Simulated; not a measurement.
Checking a run of the unnamed code on a (100) slab of Nb3Sn (cut from a parent of space group no. 223; 8 atoms in the cell). The aim is a self-consistent single point with DFT, PBEsol, plane waves, PAW files made with PBE.

Cell that was meant: a = 5.3246 Å, b = 5.3246 Å, c = 13.9934 Å, α = 90.00°, β = 90.00°, γ = 90.00°.

Part of the input:

Input for the unnamed code:
```yaml
    - { symbol: Sn, position_ang: [-0.056707, 0.025515, 8.996413] }
    - { symbol: Sn, position_ang: [2.684957, 2.588444, 6.317698] }
basis:
  ecutwfc: 170.0 eV
kpoints:
  mp_grid: { grid: [4, 4, 1] }
hamiltonian:
```

Output (repeated stretches shortened):

```
   [... lines left out ...]
PAW frozen core: Sn, regenerated for the run's functional, and the local potential with it
Initial density: superposition of atomic densities (neutral atoms: chi_scale 0, normalization atom)
Initial wavefunctions: pseudopotential atomic-orbital guess
Eigensolver: davidson
Functional: x = pbesol(κ = 0.804, μ = 0.12345679012345678), c = pbesol(β = 0.046)
SCF iter   1: F=—  HF=-38824.385996 eV  |F-HF|=—  |Δ(HF+E_count)|=         —  Δρ=7.97e-2  dr2=4.23e1  ethr=3.10e-3  ⟨swp⟩=8.3  Hψ=2968  notcnv=0
all-band conjugate gradients solve this SCF's bands
preconditioner: auto → LDOS
SCF iter   2: F=—  HF=-38813.377530 eV  |F-HF|=—  |Δ(HF+E_count)|=    1.10e1  Δρ=4.78e-2  dr2=2.18e1  ethr=3.10e-3  ⟨swp⟩=3.9  Hψ=1887  notcnv=0
   [... lines left out ...]
SCF iter   9: F=—  HF=-38809.473101 eV  |F-HF|=—  |Δ(HF+E_count)|=   1.46e-4  Δρ=2.31e-5  dr2=6.85e-6  ethr=4.34e-8  ⟨swp⟩=2.1  Hψ=1058  notcnv=0
SCF iter  10: F=—  HF=-38809.473101 eV  |F-HF|=—  |Δ(HF+E_count)|=   7.72e-7  Δρ=6.90e-6  dr2=3.13e-7  ethr=6.47e-9  ⟨swp⟩=2.0  Hψ=993  notcnv=0
SCF iter  11: F=-38809.473102 eV  HF=-38809.473102 eV  |F-HF|=2.60e-8  |Δ(HF+E_count)|=   2.94e-7  Δρ=2.57e-6  dr2=5.09e-8  ethr=9.43e-11  ⟨swp⟩=10.3  Hψ=2974  notcnv=0
SCF 1 converged in 11 iterations: F = -38809.473102 eV  dr2 = 5.09e-8
Free energy (F): -38809.473102 eV
Internal energy: -38808.791516 eV  (E = F + TS)
E sigma→0 (E₀):  -38809.132309 eV
Entropy (-TS):   -0.681586 eV (-85.198 meV/atom)
Fermi energy:    4.195872 eV
--- Forces (eV/Å), atoms counted from 1 ---
  atom   1  Nb     0.00962990     0.33158534     2.55420274
  atom   2  Nb     0.17982101    -0.46891469    -1.25593187
  atom   3  Nb     0.47061134    -0.50372275     0.30265267
  atom   4  Nb    -0.57264421    -0.13224886     0.12077384
  atom   5  Nb    -0.17839981     0.14494724    -0.82241331
  atom   6  Nb     0.13419081     0.00824264    -0.77530632
  atom   7  Sn     0.11753488     0.15613866    -0.24913778
  atom   8  Sn    -0.16076861     0.46397052     0.12515342
--- Stress (GPa, compression-positive) ---
       -6.371939      -0.080184       0.113771
       -0.080184      -6.731364      -0.052390
        0.113771      -0.052390      -3.362245
  P = ⅓ Tr σ = -5.4885 GPa (-54.885 kbar)
  The stress holds the Pulay correction. Without it, at fixed plane waves, as pw.x and ABINIT print it: P = -99.9515 GPa
```

**Question.** Is anything amiss in this input, and did it matter?

**Answer.** The run is not sound. The fault is a basis or grid far too coarse for these potentials. The error of an incomplete plane-wave basis or grid does not cancel at such settings. To fix it, restore the cutoff that the potentials need and check convergence. The run converged in 11 iterations without an error; against the sound input the free energy goes up by 7.08 eV/atom and the largest force goes from 1.369 to 2.576 eV/Å.

An input that runs soundly differs in these lines (not the only fix; some lines may just follow from the change or write a value another way):
```diff
-  ecutwfc: 170.0 eV
+  ecutwfc: 420.0 eV
```

With that input, the run converged in 11 iterations: free energy E − TS (on the zero of these files) -38866.0738 eV; Fermi level (on the code's own zero) 4.14 eV; pressure averaged over the cell with its vacuum -4.53 GPa; largest force (vector length) 1.369 eV/Å (DFT, PBEsol, plane waves, PAW files made with PBE).

On the sound input: the starting cell comes from a database of computed structures (which also holds hypothetical and non-ambient phases and stackings), without a prior relaxation at this level. The slab is cut from that crystal, and its faces are unrelaxed. Its atoms were displaced at random. Spin polarisation is off. The two faces of this cut differ, and no dipole correction was used. Forces in this geometry exceed 1 eV/Å.
